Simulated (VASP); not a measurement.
# Li2SnF6 (P-31m): formation energy of the defect Li_i (6-fold void), part 6 of 8

Aim: the formation energy and local structure of the defect Li_i (6-fold void) in Li2SnF6 (P-31m). The start is a computed cell from the Materials Project.

VASP 6.6.1, plane waves and PAW; the level of theory is named at each step.

So far. Step 6 (The defect cell, spin collinear, charge 0): Levels at the Fermi energy are partly filled: the carrier is shared among close levels or spread over a band.

**8. The defect cell, charge -1**

This step: PBEsol; plane waves and PAW (Li, Sn, F) (VASP 6.6.1).

This cell carries charge -1, set by NELECT and balanced by a uniform background.

INCAR

```
SYSTEM = Li17Sn8F48
PREC = Normal
ENCUT = 400
EDIFF = 1E-05
NELM = 120
ISMEAR = 0
SIGMA = 0.05
LREAL = Auto
ALGO = Fast
GGA = PS
NELECT = 386
NBANDS = 244
LORBIT = 11
LWAVE = True
LCHARG = .FALSE.
IBRION = 2
NSW = 50
ISIF = 2
EDIFFG = -0.03
POTIM = 0.4
MAXMIX = 40
ISYM = 0
```

POSCAR

```
Li17Sn8F48
1.0
    9.8913460300     -0.0000000008      0.0000000000
   -4.9456731164      8.5661570266      0.0000000000
    0.0000000000      0.0000000000      9.1345879076
Li Sn F
17 8 48
Direct
    0.3333333400      0.1666666600      0.2500000000
    0.1642996000      0.3365040300      0.2514659900
    0.3333333400      0.1666666600      0.7500000000
    0.1711427400      0.3294388700      0.7487598600
    0.3333333400      0.6666666600      0.2500000000
    0.1666666600      0.8333333400      0.2500000000
    0.3333333400      0.6666666600      0.7500000000
    0.1666666600      0.8333333400      0.7500000000
    0.8333333400      0.1666666600      0.2500000000
    0.6666666600      0.3333333400      0.2500000000
    0.8333333400      0.1666666600      0.7500000000
    0.6666666600      0.3333333400      0.7500000000
    0.8333333400      0.6666666600      0.2500000000
    0.6666666600      0.8333333400      0.2500000000
    0.8333333400      0.6666666600      0.7500000000
    0.6666666600      0.8333333400      0.7500000000
    0.1649763200      0.3326084300      0.9989039700
    0.9993890300      0.0020351700      0.0011973400
    0.0000000000      0.0000000000      0.5000000000
    0.0006417700      0.5009553600      0.9967742800
    0.0000000000      0.5000000000      0.5000000000
    0.5000000000      0.0000000000      0.0000000000
    0.5000000000      0.0000000000      0.5000000000
    0.4979826500      0.4995588000      0.9997619000
    0.5000000000      0.5000000000      0.5000000000
    0.1648131500      0.1639708300      0.1285998100
    0.3361287100      0.3361287100      0.3731957100
    0.3380145400      0.5001391100      0.1258437900
    0.1638712900      0.0000000000      0.3731957100
    0.0014301100      0.3406607200      0.1301105900
    0.5000000000      0.1638712900      0.3731957100
    0.1638712900      0.1638712900      0.6268042900
    0.3343101500      0.3318303300      0.8709518500
    0.3361287100      0.5000000000      0.6268042900
    0.1638712900      0.0000000000      0.8731957100
    0.0000000000      0.3361287100      0.6268042900
    0.5000000000      0.1638712900      0.8731957100
    0.1638712900      0.6638712900      0.1268042900
    0.3361287100      0.8361287100      0.3731957100
    0.3361287100      0.0000000000      0.1268042900
    0.1638712900      0.5000000000      0.3731957100
    0.0000000000      0.8361287100      0.1268042900
    0.5000000000      0.6638712900      0.3731957100
    0.1638712900      0.6638712900      0.6268042900
    0.3361287100      0.8361287100      0.8731957100
    0.3361287100      0.0000000000      0.6268042900
    0.1637402600      0.4977191100      0.8760281700
    0.0000000000      0.8361287100      0.6268042900
    0.5000000000      0.6638712900      0.8731957100
    0.6638712900      0.1638712900      0.1268042900
    0.8361287100      0.3361287100      0.3731957100
    0.8361287100      0.5000000000      0.1268042900
    0.6638712900      0.0000000000      0.3731957100
    0.5000000000      0.3361287100      0.1268042900
    0.0000000000      0.1638712900      0.3731957100
    0.6638712900      0.1638712900      0.6268042900
    0.8361287100      0.3361287100      0.8731957100
    0.8361287100      0.5000000000      0.6268042900
    0.6638712900      0.0000000000      0.8731957100
    0.5000000000      0.3361287100      0.6268042900
    0.0015704600      0.1670217100      0.8724184600
    0.6638712900      0.6638712900      0.1268042900
    0.8361287100      0.8361287100      0.3731957100
    0.8361287100      0.0000000000      0.1268042900
    0.6638712900      0.5000000000      0.3731957100
    0.5000000000      0.8361287100      0.1268042900
    0.0000000000      0.6638712900      0.3731957100
    0.6638712900      0.6638712900      0.6268042900
    0.8361287100      0.8361287100      0.8731957100
    0.8361287100      0.0000000000      0.6268042900
    0.6638712900      0.5000000000      0.8731957100
    0.5000000000      0.8361287100      0.6268042900
    0.0000000000      0.6638712900      0.8731957100
```

KPOINTS

```
Automatic mesh
0
Gamma
2 2 1
0 0 0
```

The projector-augmented-wave data sets are Li, Sn and F (PBE family, release 64).

Launch:

```console
$ export OMP_NUM_THREADS=5
$ mpirun -np 1 vasp_std
```

Log:

```text
[... set-up lines as in an earlier step ...]
 entering main loop
       N       E                     dE             d eps       ncg     rms          rms(c)
DAV:   1     0.230737407232E+04    0.23074E+04   -0.18810E+05  1984   0.122E+03
DAV:   2    -0.248361178823E+03   -0.25557E+04   -0.25174E+04  2296   0.327E+02
DAV:   3    -0.387973128975E+03   -0.13961E+03   -0.13834E+03  2320   0.788E+01
DAV:   4    -0.389672870477E+03   -0.16997E+01   -0.16914E+01  2232   0.927E+00
DAV:   5    -0.389700699182E+03   -0.27829E-01   -0.27802E-01  2248   0.106E+00BRMIX: very serious problems
 the old and the new charge density differ
 old charge density:   385.00000 new  386.00001
    0.339E+01
RMM:   6    -0.359278962621E+03    0.30422E+02   -0.87313E+01  1952   0.181E+01    0.147E+01
RMM:   7    -0.357719295205E+03    0.15597E+01   -0.84284E+00  1952   0.465E+00    0.824E+00
RMM:   8    -0.357060953192E+03    0.65834E+00   -0.19709E+00  1956   0.324E+00    0.183E+00
RMM:   9    -0.357018187192E+03    0.42766E-01   -0.23522E-01  1958   0.938E-01    0.817E-01
RMM:  10    -0.357017186568E+03    0.10006E-02   -0.10226E-01  1959   0.612E-01    0.398E-01
RMM:  11    -0.357020585221E+03   -0.33987E-02   -0.23421E-02  1957   0.286E-01    0.334E-01
RMM:  12    -0.357019273161E+03    0.13121E-02   -0.30312E-03  1953   0.112E-01    0.161E-01
RMM:  13    -0.357019045058E+03    0.22810E-03   -0.24420E-03  1952   0.106E-01    0.378E-02
RMM:  14    -0.357019096121E+03   -0.51063E-04   -0.25773E-04  1956   0.334E-02    0.835E-03
RMM:  15    -0.357019106243E+03   -0.10123E-04   -0.60614E-05  1711   0.139E-02    0.650E-03
RMM:  16    -0.357019107781E+03   -0.15375E-05   -0.10811E-05  1162   0.553E-03
   1 F= -.35701911E+03 E0= -.35700737E+03  d E =-.357019E+03
 curvature:   0.00 expect dE= 0.000E+00 dE for cont linesearch  0.000E+00
 trial: gam= 0.00000 g(F)=  0.221E+01 g(S)=  0.000E+00 ort = 0.000E+00 (trialstep = 0.100E+01)
 search vector abs. value=  0.221E+01
 bond charge predicted
       N       E                     dE             d eps       ncg     rms          rms(c)
DAV:   1    -0.357351183484E+03   -0.33208E+00   -0.32136E+02  1952   0.440E+01    0.355E+00
RMM:   2    -0.358078824775E+03   -0.72764E+00   -0.10202E+01  1952   0.722E+00    0.237E+00
RMM:   3    -0.357952707072E+03    0.12612E+00   -0.61943E-01  1952   0.200E+00    0.129E+00
RMM:   4    -0.357896219650E+03    0.56487E-01   -0.21625E-01  1952   0.975E-01    0.869E-01
RMM:   5    -0.357885657894E+03    0.10562E-01   -0.37488E-02  1959   0.387E-01    0.284E-01
RMM:   6    -0.357886023651E+03   -0.36576E-03   -0.95518E-03  1952   0.203E-01    0.189E-01
RMM:   7    -0.357886021542E+03    0.21093E-05   -0.28039E-03  1952   0.108E-01    0.691E-02
RMM:   8    -0.357886072653E+03   -0.51111E-04   -0.70715E-04  1958   0.531E-02    0.267E-02
RMM:   9    -0.357886077632E+03   -0.49796E-05   -0.10112E-04  1765   0.195E-02    0.997E-03
RMM:  10    -0.357886081685E+03   -0.40527E-05   -0.24450E-05  1349   0.851E-03
   2 F= -.35788608E+03 E0= -.35787327E+03  d E =-.866974E+00
[... from here on, the cycles between the ionic steps are left out ...]
   3 F= -.35791299E+03 E0= -.35789958E+03  d E =-.893881E+00
   4 F= -.35828221E+03 E0= -.35827384E+03  d E =-.369217E+00
   5 F= -.35829775E+03 E0= -.35829037E+03  d E =-.384762E+00
   6 F= -.35841639E+03 E0= -.35841078E+03  d E =-.118634E+00
   7 F= -.35843301E+03 E0= -.35842800E+03  d E =-.135255E+00
   8 F= -.35848626E+03 E0= -.35848148E+03  d E =-.532534E-01
   9 F= -.35848632E+03 E0= -.35848154E+03  d E =-.533145E-01
  10 F= -.35850866E+03 E0= -.35850353E+03  d E =-.223395E-01
  11 F= -.35851908E+03 E0= -.35851350E+03  d E =-.327576E-01
  12 F= -.35853345E+03 E0= -.35852771E+03  d E =-.143706E-01
  13 F= -.35854624E+03 E0= -.35854020E+03  d E =-.271602E-01
  14 F= -.35856244E+03 E0= -.35855639E+03  d E =-.162000E-01
  15 F= -.35857681E+03 E0= -.35857082E+03  d E =-.305720E-01
  16 F= -.35859726E+03 E0= -.35859145E+03  d E =-.204504E-01
  17 F= -.35864358E+03 E0= -.35863920E+03  d E =-.667678E-01
  18 F= -.35855109E+03 E0= -.35855038E+03  d E =0.257202E-01
  19 F= -.35864962E+03 E0= -.35864597E+03  d E =-.728135E-01
  20 F= -.35867096E+03 E0= -.35866795E+03  d E =-.213401E-01
  21 F= -.35871507E+03 E0= -.35871407E+03  d E =-.654492E-01
  22 F= -.35865144E+03 E0= -.35865143E+03  d E =-.181123E-02
  23 F= -.35872110E+03 E0= -.35872064E+03  d E =-.714713E-01
  24 F= -.35877365E+03 E0= -.35877359E+03  d E =-.525528E-01
  25 F= -.35889422E+03 E0= -.35889422E+03  d E =-.173120E+00
  26 F= -.35862611E+03 E0= -.35862611E+03  d E =0.949806E-01
  27 F= -.35891006E+03 E0= -.35891006E+03  d E =-.188965E+00
  28 F= -.35902264E+03 E0= -.35902264E+03  d E =-.112578E+00
  29 F= -.35905348E+03 E0= -.35905348E+03  d E =-.143424E+00
  30 F= -.35909506E+03 E0= -.35909506E+03  d E =-.415798E-01
  31 F= -.35912973E+03 E0= -.35912973E+03  d E =-.762481E-01
  32 F= -.35915943E+03 E0= -.35915943E+03  d E =-.296946E-01
  33 F= -.35916535E+03 E0= -.35916535E+03  d E =-.356223E-01
  34 F= -.35918993E+03 E0= -.35918993E+03  d E =-.245718E-01
  35 F= -.35920824E+03 E0= -.35920824E+03  d E =-.428848E-01
  36 F= -.35922721E+03 E0= -.35922721E+03  d E =-.189688E-01
  37 F= -.35922755E+03 E0= -.35922755E+03  d E =-.193101E-01
  38 F= -.35924236E+03 E0= -.35924236E+03  d E =-.148098E-01
  39 F= -.35924503E+03 E0= -.35924503E+03  d E =-.174788E-01
  40 F= -.35925192E+03 E0= -.35925192E+03  d E =-.688945E-02
  41 F= -.35925233E+03 E0= -.35925233E+03  d E =-.729709E-02
  42 F= -.35925759E+03 E0= -.35925759E+03  d E =-.526227E-02
  43 F= -.35925933E+03 E0= -.35925933E+03  d E =-.700867E-02
  44 F= -.35926151E+03 E0= -.35926151E+03  d E =-.217743E-02
  45 F= -.35926158E+03 E0= -.35926158E+03  d E =-.224642E-02
  46 F= -.35926315E+03 E0= -.35926315E+03  d E =-.157158E-02
  47 F= -.35926349E+03 E0= -.35926349E+03  d E =-.191046E-02
  48 F= -.35926438E+03 E0= -.35926438E+03  d E =-.892168E-03
  49 F= -.35926443E+03 E0= -.35926443E+03  d E =-.939810E-03
 curvature:  -1.17 expect dE=-0.987E-03 dE for cont linesearch -0.515E-06
 trial: gam= 0.40713 g(F)=  0.844E-03 g(S)=  0.000E+00 ort =-0.468E-04 (trialstep = 0.770E+00)
 search vector abs. value=  0.163E-02
 bond charge predicted
       N       E                     dE             d eps       ncg     rms          rms(c)
DAV:   1    -0.359264597228E+03   -0.16633E-03   -0.18420E-01  1984   0.113E+00    0.634E-02
RMM:   2    -0.359264964933E+03   -0.36770E-03   -0.38237E-03  1952   0.150E-01    0.375E-02
RMM:   3    -0.359264935493E+03    0.29440E-04   -0.18267E-04  1944   0.359E-02    0.120E-02
RMM:   4    -0.359264935151E+03    0.34176E-06   -0.37537E-05  1650   0.136E-02
  50 F= -.35926494E+03 E0= -.35926494E+03  d E =-.504159E-03
 trial-energy change:   -0.000504  1 .order   -0.000500   -0.000635   -0.000365
 step:   1.8089(harm=  1.8089)  dis= 0.00233  next Energy=  -359.265177 (dE=-0.746E-03)
 reached required accuracy - stopping structural energy minimisation
 writing wavefunctions
```

It took 35 min on 1 × NVIDIA H100 80GB HBM3, 81559 MiB with 1 MPI rank of AMD EPYC 7R13 (Zen 3), card shared with another run, shared host; peak memory 2 GiB.

OUTCAR, selected parts (step 8):

```text
NELECT = 386

 ion  position               nearest neighbor table
   1  0.333  0.167  0.250-  26 1.99  31 2.01  40 2.01  29 2.01  54 2.01  27 2.01  10 2.86   6 2.86
                             2 2.90
   2  0.164  0.337  0.251-  41 1.96  30 1.97  55 2.00  28 2.03  27 2.03  26 2.04  17 2.31   5 2.83
                             9 2.84   1 2.90
   3  0.333  0.167  0.750-  33 1.97  37 2.01  46 2.01  35 2.01  60 2.01  32 2.01   4 2.78  12 2.86
                             8 2.86
   4  0.171  0.329  0.749-  32 1.95  33 1.95  61 1.99  34 2.00  36 2.06  47 2.06  17 2.29   3 2.78
                             7 2.89  11 2.89
   5  0.333  0.667  0.250-  43 2.01  41 2.01  66 2.01  38 2.01  39 2.01  28 2.02   2 2.83  14 2.86
                             6 2.86
   6  0.167  0.833  0.250-  42 2.01  29 2.01  40 2.01  67 2.01  39 2.01  38 2.01  13 2.86   1 2.86
                             5 2.86
   7  0.333  0.667  0.750-  49 2.01  34 2.01  72 2.01  44 2.01  45 2.01  47 2.03  16 2.86   8 2.86
                             4 2.89
   8  0.167  0.833  0.750-  48 2.01  35 2.01  46 2.01  73 2.01  45 2.01  44 2.01  15 2.86   3 2.86
                             7 2.86
   9  0.833  0.167  0.250-  55 2.01  64 2.01  53 2.01  50 2.01  51 2.01  30 2.02   2 2.84  14 2.86
                            10 2.86
  10  0.667  0.333  0.250-  54 2.01  65 2.01  52 2.01  31 2.01  51 2.01  50 2.01   1 2.86  13 2.86
                             9 2.86
  11  0.833  0.167  0.750-  61 2.00  70 2.01  59 2.01  36 2.01  56 2.01  57 2.01  16 2.86  12 2.86
                             4 2.89
  12  0.667  0.333  0.750-  60 2.01  71 2.01  58 2.01  37 2.01  57 2.01  56 2.01   3 2.86  15 2.86
                            11 2.86
  13  0.833  0.667  0.250-  67 2.01  52 2.01  65 2.01  42 2.01  62 2.01  63 2.01   6 2.86  10 2.86
[...]
72  0.500  0.836  0.627-  23 1.99  16 2.01   7 2.01
  73  0.000  0.664  0.873-  20 1.97  15 2.01   8 2.01

   k-points           NKPTS =      4   k-points in BZ     NKDIM =      4   number of bands    NBANDS=    244

 E-fermi :   3.1548

 k-point     1 :       0.0000    0.0000    0.0000
  band No.  band energies     occupation
    ...
    189      -0.7713      2.00000
    190      -0.7480      2.00000
    191      -0.4187      2.00000
    192      -0.4055      2.00000
    193       2.7586      2.00000
    194       3.8919      0.00000
    195       4.6162      0.00000
    196       4.6804      0.00000
    197       4.8079      0.00000
    198       4.8677      0.00000
    ...

  Total      -31.8771249    -30.7634811    -32.3799192     -0.3281053      0.0114392     -0.2736735
  in kB      -65.9871454    -63.6818503    -67.0279531     -0.6791933      0.0236797     -0.5665169
  external PRESSURE =     -65.5656496 kB  Pullay stress =       0.0000000 kB

 POSITION                                       TOTAL-FORCE (eV/Angst)
 -----------------------------------------------------------------------------------
      2.40446      1.44821      2.17510        -0.004002      0.003324      0.008009
      0.01291      2.80271      2.53575        -0.002798      0.006742      0.004820
      2.48012      1.40483      6.89566         0.001393     -0.005427     -0.001970
     -0.01120      2.80800      6.59852        -0.001922      0.003410     -0.007530
      0.01205      5.71378      2.26980        -0.009652      0.000161      0.004689
     -2.46559      7.14275      2.28680        -0.005345      0.007401     -0.010325
     -0.01267      5.71765      6.86027         0.004043     -0.002844     -0.002161
     -2.46034      7.19939      6.85677         0.001344     -0.009316      0.005642
      7.40898      1.40323      2.24344         0.005832     -0.008564     -0.000227
      4.91935      2.82365      2.29295         0.009394     -0.000229      0.002023
      7.48940      1.44830      6.95606        -0.001238      0.004728     -0.005788
      4.97064      2.81999      6.83640        -0.002979     -0.000613      0.002767
      4.96883      5.71414      2.34169        -0.004145     -0.002815     -0.009044
      2.45816      7.19615      2.28409        -0.002179     -0.009969     -0.000307
      4.92261      5.70695      6.79159         0.007915      0.005985      0.017405
      2.46726      7.14046      6.84759         0.002620      0.005974      0.011830
      0.00439      2.73926      9.13354         0.001169      0.008670      0.006911
      4.93988      8.34336      9.13184         0.005014     -0.017966      0.000823
      4.94735      8.54403      4.56997        -0.001320      0.005881     -0.008160
      7.33823      4.37345      0.01651        -0.000352      0.009972     -0.005422
      7.40732      4.28310      4.57154        -0.012008     -0.006608     -0.019031
      4.94632      0.00418      9.13445        -0.012962     -0.010425      0.005628
      4.94465      0.00556      4.56700        -0.009526      0.006133      0.005093
      2.55699      4.37949      9.11428        -0.004952     -0.001166      0.002227
[...]
-----------------------------------------------------------------------------------
    total drift:                               -0.000576     -0.044135      0.002148

  FREE ENERGIE OF THE ION-ELECTRON SYSTEM (eV)
  ---------------------------------------------------
  free  energy   TOTEN  =      -359.2649351513 eV

  energy  without entropy=     -359.2649351513  energy(sigma->0) =     -359.26493515

[... 5 parts as in an earlier step ...]

[... 6 further parts left out ...]
```

Relaxation path (22 of 50):

| step | energy less that of the first step (eV) | largest force (eV/Å) |
| --- | --- | --- |
| 1 | 0.0000 | 2.9924 |
| 3 | -0.8939 | 1.4008 |
| 6 | -1.3973 | 0.3184 |
| 8 | -1.4672 | 0.2094 |
| 10 | -1.4896 | 0.1893 |
| 13 | -1.5271 | 0.2885 |
| 15 | -1.5577 | 0.2978 |
| 17 | -1.6245 | 0.3953 |
| 20 | -1.6519 | 0.4390 |
| 22 | -1.6323 | 1.5060 |
| 24 | -1.7545 | 0.7542 |
| 27 | -1.8910 | 0.9919 |
| 29 | -2.0344 | 0.3463 |
| 31 | -2.1106 | 0.4407 |
| 34 | -2.1708 | 0.2404 |
| 36 | -2.2081 | 0.1993 |
| 38 | -2.2233 | 0.1222 |
| 41 | -2.2332 | 0.1072 |
| 43 | -2.2402 | 0.1505 |
| 45 | -2.2425 | 0.0646 |
| 48 | -2.2453 | 0.0309 |
| 50 | -2.2458 | 0.0235 |

The atoms that moved most (Å):

| atom | dx | dy | dz | length |
| --- | --- | --- | --- | --- |
| F69 | -0.179 | -0.343 | -0.113 | 0.403 |
| F42 | 0.171 | -0.322 | 0.123 | 0.384 |
| F26 | -0.013 | 0.306 | 0.107 | 0.325 |
| F61 | 0.003 | 0.288 | -0.117 | 0.311 |
| F64 | -0.243 | 0.005 | 0.136 | 0.279 |
| F35 | 0.243 | 0.010 | -0.128 | 0.275 |
| Li2 | 0.052 | -0.080 | 0.239 | 0.257 |
| Li4 | -0.075 | -0.014 | -0.241 | 0.253 |

Numbers from this step:

```
electronic cycles   : 367
electrons           : 386
free energy (TOTEN) : -359.2649 eV
Fermi energy        : 3.155 eV
```

The run ended after 50 ionic steps, 2.246 eV below its first step, once the forces on the free atoms met EDIFFG = -0.03.

After the relaxation Li lies 0.12 Å from the centre of its site, and its nearest atoms are 4 F at 1.83 to 1.99 Å.

(Continued in part 7 of 8.)

[Lines on the potential files, build, host, timing and source positions are cut from VASP's logs without a mark.]

[Logs are printed without paths, hosts, clocks, repeated set-up lines and the standing remarks that a program may print on its own settings, such as how far it seeks lower states.]

[Hosts, paths, dates, database ids (printed as entryN), source tags and the programs' standing remarks are cut or masked in the printed files.]

[In band tables of VASP the shares of atoms and orbitals are scaled to a sum of 1 inside the atoms' spheres.]

[Runs that stopped without an error message from VASP are left out.]
